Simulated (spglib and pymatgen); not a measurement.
Simulated powder pattern, Cu Kα, λ = 1.54184 Å (kinematic, ideal powder, no thermal factors, no anomalous dispersion; the 14 strongest lines at most, above 1 %, up to 2θ = 90°):

| 2θ (°) | I/Imax (%) |
|---|---|
| 17.40 | 51 |
| 29.35 | 19 |
| 34.32 | 100 |
| 35.22 | 18 |
| 41.99 | 36 |
| 45.77 | 18 |
| 46.48 | 25 |
| 55.93 | 20 |
| 60.89 | 12 |
| 62.63 | 18 |
| 71.80 | 24 |
| 72.34 | 9.3 |
| 79.92 | 11 |
| 89.37 | 9.1 |

Task: To which candidate does the pattern belong?
A. Sr(SiPt)2, I4/mmm (No. 139), a = b = 4.3034 Å, c = 10.1921 Å, α = β = γ = 90.00°
B. SrCaSi4, I-4m2 (No. 119), a = b = 4.3621 Å, c = 13.6486 Å, α = β = γ = 90.00°
C. Sr2In4Pt3, P-62m (No. 189), a = b = 14.7280 Å, c = 4.5531 Å, α = β = 90.00°, γ = 120.00°
D. Si4MoPt3, Pnma (No. 62), a = 5.5358 Å, b = 3.4952 Å, c = 24.4742 Å, α = β = γ = 90.00°

Result: A, Sr(SiPt)2, I4/mmm (No. 139), a = b = 4.3034 Å, c = 10.1921 Å, α = β = γ = 90.00°

Other candidates: Sr2In4Pt3, DFT-relaxed, Materials Project mp-21718; SrCaSi4, DFT-relaxed, Materials Project mp-1218327; Si4MoPt3, DFT-relaxed, Materials Project mp-978785.

Coordinates from mp-1206424 of the Materials Project (computed, not measured). By spglib and pymatgen, symprec 0.01 Å.
